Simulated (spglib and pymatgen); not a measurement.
## DyCd2 in P6/mmm

```cif
data_Cd2Dy
_chemical_formula_sum 'Dy1 Cd2'
_space_group_name_H-M_alt 'P6/mmm'
_space_group_IT_number 191
_space_group_name_Hall '-P 6 2'
_cell_length_a 4.91029
_cell_length_b 4.91029
_cell_length_c 3.47193
_cell_angle_alpha 90.000
_cell_angle_beta 90.000
_cell_angle_gamma 120.000
loop_
_atom_site_label
_atom_site_type_symbol
_atom_site_symmetry_multiplicity
_atom_site_Wyckoff_symbol
_atom_site_fract_x
_atom_site_fract_y
_atom_site_fract_z
_atom_site_occupancy
Dy1 Dy 1 a 0.00000 0.00000 0.00000 1
Cd1 Cd 2 d 0.33333 0.66667 0.50000 1
```

Describe the stacking of atomic layers parallel to (110) and the surface mesh of an ideal cut.

Surface mesh 3.472 Å × 8.505 Å, angle 90.0°, area 29.53 Å². The stacking repeats (up to a lateral shift) every 2.455 Å. Layers (atoms within 0.1 Å grouped), per mesh:

| layer | height (Å) | atoms | gap to next (Å) |
|---|---|---|---|
| 1 | 0.00 | Dy Cd2 | 2.46 |

The structure is the DFT-relaxed one (GGA, GGA+U or r2SCAN) of Materials Project entry mp-11294. Analysis: spglib and pymatgen, 0.01 Å.
